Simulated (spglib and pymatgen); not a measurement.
```
LuCl3
1.0
    9.46392     0.00000     0.00000
   -4.73196     8.19600     0.00000
    0.00000     0.00000     3.47257
Lu Cl
2 6
Direct
  0.66667   0.33333   0.25000
  0.33333   0.66667   0.75000
  0.78410   0.21590   0.75000
  0.21590   0.78410   0.25000
  0.56820   0.78410   0.25000
  0.43180   0.21590   0.75000
  0.78410   0.56820   0.75000
  0.21590   0.43180   0.25000
```

Give the reciprocal lattice vectors (with 2π) and the volume of the Brillouin zone.

rows in 1/Å:
```
0.6639  0.3833  0.0000
0.0000  0.7666  0.0000
0.0000  0.0000  1.8094
```

Zone volume 0.9209 Å⁻³.

Reduce the Γ-centred 4×4×10 Monkhorst–Pack mesh by symmetry and time reversal: how many points are left?

24 of 160.

Coordinates from mp-865324 of the Materials Project (computed, not measured). By spglib and pymatgen, symprec 0.01 Å.
